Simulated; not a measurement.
Species: H₄AlN₂, SMILES `[NH2][Al][NH2]` (charge 0, multiplicity 2), formula H₄AlN₂.

### Question
How many basis functions does the program with frozen-core CCSD(T)/cc-pVTZ // B3LYP-D3(BJ)/def2-TZVP use, how many core orbitals are frozen, and how many electrons are correlated?

### Answer
150 basis functions and 7 frozen orbitals, which leaves 17 correlated electrons. Core time is of the order of minutes.
